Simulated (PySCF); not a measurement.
Gas-phase reaction: 2 GeCl2 + 2 GeH3 ⇌ GeH3Cl + 3 GeHCl

Energies from PySCF, thermal terms from the rigid-rotor harmonic-oscillator model, ideal gas at 1 bar. † marks an energy on the PBE0/def2-TZVP geometry and frequencies; other levels use their own. CCSD(T) freezes the core. 6-31G* has spherical d functions here. Open shells (unrestricted): GeH3 (multiplicity 2); the rest are closed-shell singlets. B3LYP is the form with VWN-RPA correlation. Ge: all electrons, no relativistic terms. GeH3, GeHCl: computed as isolated molecules; such fragments, hydroxides, amides, oligomers or adducts are transient or little studied in the gas. CCSD(T) isn't extrapolated to the basis-set limit; its ΔH°(298 K) is -13.8 kJ in def2-SVP and -20.8 kJ in def2-TZVPP. The harmonic model lacks anharmonicity and excited electronic states, which grow with temperature; levels with a mode under 35 cm⁻¹ are left out.

ΔH° and ΔS° at 298 K: B3LYP/6-31G* -23 kJ, 6 J/K; CCSD(T)/def2-SVP† -14 kJ, 7 J/K; HF/6-31G* 9 kJ, 8 J/K; M06-2X/def2-TZVP† -9 kJ, 7 J/K; ωB97X-V/def2-TZVP† -30 kJ, 7 J/K.

With the heat capacities included, give log10 K (1 bar) at 500, 800, 1000, 2000, 2500 K from B3LYP/6-31G*, CCSD(T)/def2-SVP†, HF/6-31G*, M06-2X/def2-TZVP†, ωB97X-V/def2-TZVP†.


| T (K) | B3LYP/6-31G* | CCSD(T)/def2-SVP† | HF/6-31G* | M06-2X/def2-TZVP† | ωB97X-V/def2-TZVP† |
|---|---|---|---|---|---|
| 500 | 2.7 | 1.8 | -0.5 | 1.3 | 3.4 |
| 800 | 1.8 | 1.2 | -0.2 | 0.9 | 2.2 |
| 1000 | 1.5 | 1.0 | -0.1 | 0.7 | 1.8 |
| 2000 | 0.8 | 0.6 | 0.1 | 0.5 | 1.0 |
| 2500 | 0.7 | 0.5 | 0.1 | 0.4 | 0.9 |
